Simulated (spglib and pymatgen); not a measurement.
## TbCoC$_{2}$ in Amm2

Space group Amm2 (No. 38); a = 3.5906 Å, b = 4.4766 Å, c = 5.9772 Å, α = 90.00°, β = 90.00°, γ = 90.00°

```tsv
atom	site	symmetry	x	y	z
Tb	2a	mm2	0.0000	0.0000	0.0039
Co	2b	mm2	0.5000	0.5000	0.1193
C	4e	m..	0.5000	0.1538	0.3109
```

Decompose the zone-centre vibrations into irreducible representations and say which are IR or Raman active.

Point group mm2, 4 atoms in the primitive cell, 12 modes. Γ = 4A1 + A2 + 3B1 + 4B2. Acoustic: A1 + B1 + B2. IR active: 3A1 + 2B1 + 3B2. Raman active: 3A1 + A2 + 2B1 + 3B2. Silent: none. (Labels as in phonopy's character tables, standard setting.)

Structure: Materials Project mp-5106, relaxed with DFT. Analysis: spglib and pymatgen, 0.01 Å.
